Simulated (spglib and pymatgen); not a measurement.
## K₃SnHF₈ structure problem

```yaml
crystal:
  lattice:
    - [4.52973, -7.13178, 0.00000]
    - [4.52973, 7.13178, 0.00000]
    - [-0.29137, 0.00000, 6.95357]
  atoms:
    - { symbol: K, position: [0.34530, 0.65470, 0.25000] }
    - { symbol: K, position: [0.65470, 0.34530, 0.75000] }
    - { symbol: K, position: [0.87480, 0.67780, 0.27910] }
    - { symbol: K, position: [0.12520, 0.32220, 0.72090] }
    - { symbol: K, position: [0.32220, 0.12520, 0.22090] }
    - { symbol: K, position: [0.67780, 0.87480, 0.77910] }
    - { symbol: Sn, position: [0.17760, 0.82240, 0.75000] }
    - { symbol: Sn, position: [0.82240, 0.17760, 0.25000] }
    - { symbol: H, position: [0.50000, 0.50000, 0.50000] }
    - { symbol: H, position: [0.50000, 0.50000, 0.00000] }
    - { symbol: F, position: [0.96300, 0.60100, 0.68730] }
    - { symbol: F, position: [0.03700, 0.39900, 0.31270] }
    - { symbol: F, position: [0.39900, 0.03700, 0.81270] }
    - { symbol: F, position: [0.60100, 0.96300, 0.18730] }
    - { symbol: F, position: [0.64130, 0.60270, 0.98450] }
    - { symbol: F, position: [0.35870, 0.39730, 0.01550] }
    - { symbol: F, position: [0.39730, 0.35870, 0.51550] }
    - { symbol: F, position: [0.60270, 0.64130, 0.48450] }
    - { symbol: F, position: [0.03710, 0.96290, 0.75000] }
    - { symbol: F, position: [0.96290, 0.03710, 0.25000] }
    - { symbol: F, position: [0.31830, 0.68170, 0.75000] }
    - { symbol: F, position: [0.68170, 0.31830, 0.25000] }
    - { symbol: F, position: [0.14500, 0.78520, 0.03450] }
    - { symbol: F, position: [0.85500, 0.21480, 0.96550] }
    - { symbol: F, position: [0.21480, 0.85500, 0.46550] }
    - { symbol: F, position: [0.78520, 0.14500, 0.53450] }
```

Problem. Convert this structure to an XYZ file.

Solution. 
```xyz
26
Lattice="4.5297 -7.1318 0.0000 4.5297 7.1318 0.0000 -0.2914 0.0000 6.9536" Properties=species:S:1:pos:R:3 pbc="T T T"
K      4.4569     2.2066     1.7384
K      4.3112    -2.2066     5.2152
K      6.9515    -1.4050     1.9407
K      1.8166     1.4050     5.0128
K      1.9622    -1.4050     1.5360
K      6.8058     1.4050     5.4175
Sn     4.3112     4.5986     5.2152
Sn     4.4569    -4.5986     1.7384
H      4.3840     0.0000     3.4768
H      4.5297     0.0000     0.0000
F      6.8842    -2.5817     4.7792
F      1.8838     2.5817     2.1744
F      1.7382    -2.5817     5.6512
F      7.0299     2.5817     1.3024
F      5.3481    -0.2753     6.8458
F      3.4200     0.2753     0.1078
F      3.2743    -0.2753     3.5846
F      5.4938     0.2753     3.3690
F      4.3112     6.6026     5.2152
F      4.4569    -6.6026     1.7384
F      4.3112     2.5917     5.2152
F      4.4569    -2.5917     1.7384
F      4.2035     4.5658     0.2399
F      4.5646    -4.5658     6.7137
F      4.7103     4.5658     3.2369
F      4.0578    -4.5658     3.7167
```

Structure: Materials Project mp-696683, relaxed with DFT. By spglib and pymatgen, symprec 0.01 Å.
